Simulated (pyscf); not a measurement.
H₃C–CH(CH₃)–CH₂–GeH₃ → germylene (GeH₂) [singlet] + H₃C–CH(CH₃)–CH₃, a 1,1-elimination (singlet surface; C–Ge, Ge–H broken, C–H formed). Structures and frequencies: ωB97X-D3(BJ)/def2-SVP in PySCF. Energies in kcal/mol from the reactant's lowest minimum found.

AM1 to PM7: differences of heats of formation from MOPAC, which are fitted to 298 K values and so differ in kind from electronic energies by zero-point and thermal terms. 

### Question
In single points PM3 puts the saddle at 46.6 kcal/mol and the reaction energy at +44.7 kcal/mol. Should these be trusted to within a few kcal/mol? Compare with ωB97M-D3(BJ)/def2-TZVP.

### Answer
ωB97M-D3(BJ)/def2-TZVP gives ΔE‡ = 62.2 kcal/mol and ΔE = +32.1 kcal/mol. PM3 lies 15.6 kcal/mol under it in the barrier and 12.6 kcal/mol over it in the reaction energy, so on this step it does not hold to within 3.0 kcal/mol. ωB97M-D3(BJ)/def2-TZVP has limits of its own. On the product side the descent ends in a complex, 5.8 kcal/mol under the separated species and 33.8 kcal/mol under the saddle at ωB97X-D3(BJ)/def2-TZVP. At ωB97X-D3(BJ)/def2-TZVP the barrier from the zero used here is 66.4 kcal/mol. H₃C–CH(CH₃)–CH₂–GeH₃ lies 22.0 kcal/mol over its isomer H₃C–Ge(CH₃)(CH₃)–CH₃ (electronic energy, ωB97M-D3(BJ)/def2-TZVP). One saddle was located; it need not be the lowest between these sides. In the def2 sets elements up to Kr have no core potential.
